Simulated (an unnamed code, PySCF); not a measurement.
BeF, SMILES [Be+][F], charge +1.

The structure is a stationary point at PBE0-D3(BJ)/def2-TZVPD. The spin state was assumed, not searched.

Vertical ionisation energy (IE) and electron affinity (EA) in eV. Rows of orbital energies are one-electron estimates. Where ΔSCF, EOM or ADC give a negative EA the extra electron is unbound and the value depends on the basis.

```json
[
 {"level": "−ε(HOMO), −ε(LUMO), M06-2X/def2-TZVPD (PySCF)", "IE": "[?]", "EA": "[?]"},
 {"level": "−ε(HOMO), −ε(LUMO), ωB97X/def2-TZVPD (PySCF)", "IE": "21.83", "EA": "8.51"},
 {"level": "−ε(HOMO), −ε(LUMO), PBE/def2-TZVPD (PySCF)", "IE": "17.46", "EA": "12.06"},
 {"level": "ΔSCF, PBE0/def2-TZVPD (unnamed code), final states of multiplicity 2 and 2", "IE": "23.22", "EA": "9.14"},
 {"level": "ΔSCF, PBE/def2-TZVPD (unnamed code), final states of multiplicity 2 and 2", "IE": "23.56", "EA": "9.10"}
]
```

Task: What belongs in the gaps? (An estimate is asked for; the answer gives what the named calculation found.)

Result: 
- −ε(HOMO), −ε(LUMO), M06-2X/def2-TZVPD (PySCF), IE: 21.41
- −ε(HOMO), −ε(LUMO), M06-2X/def2-TZVPD (PySCF), EA: 11.01

Task: What vertical singlet–triplet gap does ΔSCF give with PBE0/def2-TZVPD (unnamed code) and with PBE/def2-TZVPD (unnamed code)? (Estimate from the structure and the level; the computed values follow.)

Result: 6.74 and 7.07 eV (triplet above singlet where positive).
